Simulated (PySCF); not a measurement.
Gas-phase reaction: 2 H2S + 2 C2H4 ⇌ CS2 + 3 CH4

Computed with PySCF (xtb for GFN2) and rigid-rotor harmonic-oscillator thermochemistry at 1 bar. 'Table' is the NASA 1993 thermochemical table (part measured, part estimated). † marks an energy on the PBE0/def2-TZVP geometry and frequencies; other levels use their own. All species are closed-shell singlets. B3LYP is the form with VWN-RPA correlation. The harmonic model lacks anharmonicity and excited electronic states, which grow with temperature; levels with a mode under 35 cm⁻¹ are left out.

```json
[
 {"level": "table", "ΔH°(298 K), kJ": "-170.8", "minus table": "-", "ΔG°(1400 K), kJ": "-92.0"},
 {"level": "B3LYP/def2-TZVP†", "ΔH°(298 K), kJ": "-189.0", "minus table": "-18.2", "ΔG°(1400 K), kJ": "-108.3"},
 {"level": "GFN2-xTB", "ΔH°(298 K), kJ": "-177.9", "minus table": "-7.1", "ΔG°(1400 K), kJ": "-98.0"},
 {"level": "PBE/def2-SVP", "ΔH°(298 K), kJ": "-212.7", "minus table": "-41.9", "ΔG°(1400 K), kJ": "-131.7"},
 {"level": "PBE0/def2-SVP†", "ΔH°(298 K), kJ": "-193.0", "minus table": "-22.2", "ΔG°(1400 K), kJ": "-112.3"},
 {"level": "r2SCAN/def2-TZVP†", "ΔH°(298 K), kJ": "-216.1", "minus table": "-45.3", "ΔG°(1400 K), kJ": "-135.3"}
]
```
